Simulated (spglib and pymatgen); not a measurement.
Space group P2/c (No. 13); a = 5.0442 Å, b = 5.3795 Å, c = 5.1695 Å, α = 90.00°, β = 96.91°, γ = 90.00°

```csv
atom,site,symmetry,x,y,z
Lu,2e,2,0.0000,0.2650,0.2500
W,2f,2,0.5000,0.1975,0.7500
O,4g,1,0.7389,0.0656,0.5107
O,4g,1,0.2401,0.5816,0.1035
```

Compute the powder pattern for Cu Kα radiation (λ = 1.54184 Å).

Simulated powder pattern, Cu Kα, λ = 1.54184 Å (kinematic, ideal powder, no thermal factors, no anomalous dispersion; the 30 strongest lines at most, above 1 %, up to 2θ = 90°):

| 2θ (°) | I/Imax (%) | hkl |
|---|---|---|
| 24.28 | 8.0 | (110) |
| 28.65 | 100 | (-1 1 1) |
| 31.21 | 81 | (111) |
| 33.31 | 22 | (020) |
| 34.97 | 25 | (002) |
| 35.87 | 20 | (200) |
| 37.76 | 6.9 | (021) |
| 42.94 | 4.4 | (121) |
| 47.59 | 16 | (-2 0 2) |
| 49.07 | 23 | (022) |
| 49.75 | 23 | (220) |
| 51.45 | 4.3 | (-2 2 1) |
| 54.17 | 12 | (202) |
| 54.34 | 5.9 | (130) |
| 56.71 | 9.7 | (-1 3 1) |
| 57.40 | 16 | (-1 1 3) |
| 58.22 | 8.5 | (131) |
| 58.63 | 14 | (-3 1 1) |
| 59.33 | 10 | (-2 2 2) |
| 61.84 | 11 | (113) |
| 63.01 | 12 | (311) |
| 65.10 | 7.5 | (222) |
| 72.68 | 4.0 | (041) |
| 73.87 | 3.9 | (004) |
| 76.02 | 4.5 | (400) |
| 76.92 | 6.0 | (-3 1 3) |
| 81.76 | 4.1 | (133) |
| 83.48 | 4.3 | (024) |
| 88.52 | 5.1 | (313) |
| 89.25 | 4.0 | (-2 2 4) |

Structure: Materials Project mp-754111, relaxed with DFT. Worked out with spglib and pymatgen to 0.01 Å.
